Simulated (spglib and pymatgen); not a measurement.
**NaB(SO4)2 structure problem**

Space group P2/c (No. 13); a = 5.5528 Å, b = 7.6875 Å, c = 7.8860 Å, α = γ = 90.00°, β = 108.67°

| atom | site | symmetry | x | y | z |
|---|---|---|---|---|---|
| Na | 2f | 2 | 0.5000 | 0.4329 | 0.2500 |
| B | 2e | 2 | 0.0000 | 0.0419 | 0.7500 |
| S | 4g | 1 | 0.1298 | 0.2232 | 0.4962 |
| O | 4g | 1 | 0.1268 | 0.2850 | 0.0824 |
| O | 4g | 1 | 0.1788 | 0.0609 | 0.3940 |
| O | 4g | 1 | 0.1736 | 0.1538 | 0.6877 |
| O | 4g | 1 | 0.3349 | 0.6565 | 0.0107 |

Compute the powder pattern for Co Kα radiation (λ = 1.79026 Å).

Simulated powder pattern, Co Kα, λ = 1.79026 Å (kinematic, ideal powder, no thermal factors, no anomalous dispersion; the 30 strongest lines at most, above 1 %, up to 2θ = 90°):

```json
[
 {"2θ (°)": "13.37", "d (Å)": "7.688", "I/Imax (%)": "29", "hkl": "(010)"},
 {"2θ (°)": "19.59", "d (Å)": "5.261", "I/Imax (%)": "93", "hkl": "(100)"},
 {"2θ (°)": "23.80", "d (Å)": "4.342", "I/Imax (%)": "100", "hkl": "(110)"},
 {"2θ (°)": "24.17", "d (Å)": "4.276", "I/Imax (%)": "91", "hkl": "(-1 1 1)"},
 {"2θ (°)": "26.93", "d (Å)": "3.844", "I/Imax (%)": "43", "hkl": "(020)"},
 {"2θ (°)": "27.73", "d (Å)": "3.736", "I/Imax (%)": "38", "hkl": "(002)"},
 {"2θ (°)": "28.42", "d (Å)": "3.646", "I/Imax (%)": "28", "hkl": "(-1 0 2)"},
 {"2θ (°)": "30.36", "d (Å)": "3.418", "I/Imax (%)": "21", "hkl": "(021)"},
 {"2θ (°)": "30.66", "d (Å)": "3.385", "I/Imax (%)": "71", "hkl": "(111)"},
 {"2θ (°)": "31.53", "d (Å)": "3.294", "I/Imax (%)": "19", "hkl": "(-1 1 2)"},
 {"2θ (°)": "33.53", "d (Å)": "3.104", "I/Imax (%)": "35", "hkl": "(120)"},
 {"2θ (°)": "33.80", "d (Å)": "3.080", "I/Imax (%)": "6.1", "hkl": "(-1 2 1)"},
 {"2θ (°)": "39.04", "d (Å)": "2.679", "I/Imax (%)": "58", "hkl": "(022)"},
 {"2θ (°)": "39.56", "d (Å)": "2.645", "I/Imax (%)": "34", "hkl": "(-1 2 2)"},
 {"2θ (°)": "40.11", "d (Å)": "2.610", "I/Imax (%)": "12", "hkl": "(-2 1 1)"},
 {"2θ (°)": "42.16", "d (Å)": "2.489", "I/Imax (%)": "6.2", "hkl": "(210)"},
 {"2θ (°)": "42.70", "d (Å)": "2.459", "I/Imax (%)": "39", "hkl": "(-1 1 3)"},
 {"2θ (°)": "44.40", "d (Å)": "2.369", "I/Imax (%)": "8.0", "hkl": "(013)"},
 {"2θ (°)": "46.89", "d (Å)": "2.250", "I/Imax (%)": "15", "hkl": "(-2 2 1)"},
 {"2θ (°)": "49.19", "d (Å)": "2.151", "I/Imax (%)": "8.5", "hkl": "(-1 2 3)"},
 {"2θ (°)": "49.50", "d (Å)": "2.138", "I/Imax (%)": "12", "hkl": "(-2 2 2)"},
 {"2θ (°)": "50.72", "d (Å)": "2.090", "I/Imax (%)": "6.0", "hkl": "(023)"},
 {"2θ (°)": "54.62", "d (Å)": "1.951", "I/Imax (%)": "19", "hkl": "(221)"},
 {"2θ (°)": "57.27", "d (Å)": "1.868", "I/Imax (%)": "6.4", "hkl": "(004)"},
 {"2θ (°)": "61.39", "d (Å)": "1.754", "I/Imax (%)": "10", "hkl": "(300)"},
 {"2θ (°)": "65.00", "d (Å)": "1.666", "I/Imax (%)": "14", "hkl": "(-2 3 3)"},
 {"2θ (°)": "69.02", "d (Å)": "1.580", "I/Imax (%)": "14", "hkl": "(-2 4 1)"},
 {"2θ (°)": "70.87", "d (Å)": "1.544", "I/Imax (%)": "9.7", "hkl": "(-1 1 5)"},
 {"2θ (°)": "73.47", "d (Å)": "1.497", "I/Imax (%)": "5.9", "hkl": "(-2 1 5)"},
 {"2θ (°)": "83.64", "d (Å)": "1.342", "I/Imax (%)": "6.7", "hkl": "(-1 3 5)"}
]
```

Structure: Materials Project mp-1020658, relaxed with DFT. Worked out with spglib and pymatgen to 0.01 Å.
